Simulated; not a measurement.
# Convergence series on BaLa₂Cl₈ (P1, 11 atoms in the cell)

```xyz
11
Lattice="4.4172 -6.4626 0.0000 4.4172 6.4626 0.0000 -1.2396 0.0000 5.3788" Properties=species:S:1:pos:R:3 pbc="T T T"
Ba    -0.0174     0.0617     0.0460
La     3.7978    -2.3539     2.6614
La     3.7707     2.3157     2.6809
Cl     6.6832     1.6043     2.2640
Cl     0.9761    -1.7233     3.0880
Cl     0.9147     1.7046     3.1354
Cl     6.6877    -1.6912     2.2744
Cl     4.4909     0.0545     4.3265
Cl     3.0620     0.0293     1.0050
Cl     4.4104     3.2726     0.0421
Cl     4.4380    -3.2745    -0.0086
```

Method of the run: PBE0 (plane waves, PAW).

The starting cell comes from a database of computed structures (which also holds hypothetical and non-ambient phases and stackings), without a prior relaxation at this level. Its atoms were displaced at random from the sites of space group no. 12. The program's pressure includes its estimate of the finite-basis (Pulay) stress.

Held fixed: basis.ecutwfc = 30.9 Ry; hamiltonian.xc = pbe0; hamiltonian.pseudopotentials = {kind: paw}, with the files named one by one; scf.occupations.method = gaussian; scf.occupations.width = 0.0015 Ry.

ΔF is the free energy per atom less that of the last row (2 2 3).

| kpoints.mp_grid.grid | ΔF (meV/atom) | pressure (GPa) | largest force (eV/Å) | gap on the mesh (eV) | k-points | iterations | rough core time (s) |
|---|---|---|---|---|---|---|---|
| 1 1 1 | 62.3 | -0.91 | 1.427 | 6.269 | 1 | 17 | 20 |
| 1 1 2 | 18.0 | -1.06 | 0.453 | 6.274 | 2 | 19 | 60 |
| 2 2 2 | 0.24 | -1.18 | 0.485 | 6.259 | 8 | 17 | 200 |
| 2 2 3 | 0.00 | -1.18 | 0.487 | 6.264 | 8 | 17 | 600 |

Largest force within 0.02 eV/Å of the last row: from kpoints.mp_grid.grid = 2 2 2 on; the one before it is off by 0.035 eV/Å. Only the last setting checks this, so the series should go further.

The gap is read on the k-point mesh of the run and can differ from the gap over the whole zone at this level.

Keys are those of the program.
